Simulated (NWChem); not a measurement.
C$_{3}$H$_{4}$N$_{2}$; SMILES C(=N\C#N)/C

```xyz
9

C     -0.1246    -2.2506     0.0000
C      0.3414    -0.8455     0.0000
N     -0.4804     0.1343     0.0000
C     -0.0497     1.3949     0.0000
N      0.2215     2.5266     0.0000
H      0.2729    -2.7792    -0.8824
H      0.2729    -2.7792     0.8824
H     -1.2209    -2.2979     0.0000
H      1.4336    -0.6732     0.0000
```
Atoms are numbered in this order, from 1.

Computed with NWChem. Coordinates come from a PBE0/def2-SVP optimisation. Level: PBE0/def2-SVP with SMD (1 M gas to 1 M solution), gas-phase geometry.

For solvent water:

```
Item                                         Result
-------------------------------------------  ------
solvation free energy (kcal/mol)               -4.9
cavity-dispersion-structure term (kcal/mol)     4.7
dipole in solution (D)                         7.20
```

Q: What are these values for solvent toluene?

A: The solvation free energy (kcal/mol) is -7.8, the cavity-dispersion-structure term (kcal/mol) is -2.8 and the dipole in solution (D) comes out as 6.29.
